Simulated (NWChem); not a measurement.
Species: CH6FNOSi; SMILES N[Si@H](F)OC

```xyz
11

C      0.0510     2.0202     0.5295
O      0.2498     1.1147    -0.5522
Si     0.0525    -0.5125    -0.4595
N     -1.4304    -0.9031     0.3122
F      1.1725    -1.2241     0.4592
H      0.9805     2.1427     1.0980
H     -0.7384     1.6726     1.2058
H     -0.2355     2.9906     0.1128
H      0.2532    -0.9736    -1.8475
H     -1.5183    -1.7557     0.8500
H     -2.3202    -0.6022    -0.0638
```
Atoms are numbered in this order, from 1.

All runs: NWChem. Pople sets run with spherical d functions. Structure relaxed at the B3LYP/6-31G* (spherical d) level.

### Question
Taking TPSS/6-311++G** as the yardstick, which of these has the fewest basis functions while keeping “dipole (D)” within 0.1 D of it: TPSS/3-21G; TPSS/6-311G**; TPSS/6-31+G*; TPSS/6-31G*; TPSS/STO-3G?

### Answer
TPSS/6-31G*.
| level | basis functions | dipole (D) | relative time (rough) |
|---|---|---|---|
| TPSS/STO-3G | 35 | 1.33 | 1 |
| TPSS/3-21G | 61 | 2.67 | 1 |
| TPSS/6-31G* | 86 | 2.44 | 4 |
| TPSS/6-31+G* | 106 | 2.46 | 6 |
| TPSS/6-311G** | 134 | 2.51 | 6 |
| TPSS/6-311++G** | 160 | 2.45 | 10 |

The yardstick is one finite set, not the basis-set limit.
